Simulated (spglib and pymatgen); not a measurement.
This cell was written in a non-standard basis with a shifted origin.

```xyz
12
Lattice="0.5265 -5.0399 -7.7883 4.8229 -4.7802 -6.3422 7.1897 -8.5693 1.5643" Properties=species:S:1:pos:R:3 pbc="T T T"
Cu     9.9680   -14.8753   -12.1464
Cu     8.4698   -12.7577    -8.0754
Cu     2.4635    -6.0829    -5.6865
Cu     3.9617    -8.2006    -9.7575
Pr     6.5442    -8.9064    -3.0456
Pr     7.3991   -12.3737    -4.9631
Pr     5.3608    -7.0119    -6.9989
Pr     6.2158   -10.4791    -8.9164
Sn    10.2965   -13.3026    -6.2756
Sn     7.6149    -9.2905    -6.1579
Sn     8.7983   -11.1850    -2.2046
Sn     4.2901    -6.6279    -3.8867
```

### Question
Find the space group, the conventional cell and the occupied Wyckoff positions.

### Answer
Hexagonal, point group 6/mmm, Pearson symbol hP6; the primitive cell holds 6 atoms. Sites, in one of the equivalent choices of origin:

Space group P6₃/mmc (No. 194); a = 4.541 Å, b = 4.541 Å, c = 8.107 Å, α = 90.00°, β = 90.00°, γ = 120.00°

```csv
atom,site,symmetry,x,y,z
Pr,2a,-3m.,0.0000,0.0000,0.0000
Cu,2c,-6m2,0.3333,0.6667,0.2500
Sn,2d,-6m2,0.6667,0.3333,0.2500
```

Structure: Materials Project mp-1018893, relaxed with DFT. (spglib and pymatgen; tolerance 0.01 Å.)
